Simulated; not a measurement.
Band structure of a sheet of AgF (2 atoms in the cell).

```yaml
crystal:
  lattice:
    - [3.35066, 0.00000, 0.00000]
    - [-1.67533, 2.90176, 0.00000]
    - [0.00000, 0.00000, 14.00000]
  atoms:
    - { symbol: Ag, position: [0.66667, 0.33333, 0.50000] }
    - { symbol: F, position: [0.33333, 0.66667, 0.50000] }
```

Computed with PBE (plane waves, PAW).

Settings: kpoints.mp_grid.grid = 6 6 1; hamiltonian.xc = pbe; hamiltonian.pseudopotentials = {kind: paw} (the program's default PAW files); scf.occupations.method = cold; scf.occupations.width = 0.01 Ry; kpoints.band_path.path = [[0.0, 0.0, 0.0], [0.5, 0.0, 0.0], [0.33333333, 0.33333333, 0.0], [0.0, 0.0, 0.0]]; kpoints.band_path.npoints = 6.

The starting cell was generated: these elements placed on a structure prototype, without a prior relaxation; it need not be a known phase or ordering of this composition. Its lattice was rescaled in the plane by a random factor within 2.5 % of one.

Levels in eV from the Fermi level, bands 10 to 16:
```json
[
 {"point": "Γ", "10": "-3.22", "11": "-3.22", "12": "-0.20", "13": "-0.01", "14": "-0.01", "15": "2.32", "16": "3.48"},
 {"point": "M", "10": "-3.36", "11": "-2.65", "12": "-2.42", "13": "-1.92", "14": "5.20", "15": "5.38", "16": "5.41"},
 {"point": "K", "10": "-3.68", "11": "-2.75", "12": "-2.39", "13": "-2.08", "14": "6.22", "15": "6.30", "16": "6.87"}
]
```

No band crosses the Fermi level by more than 0.03 eV along this path.

Keys are those of the program.
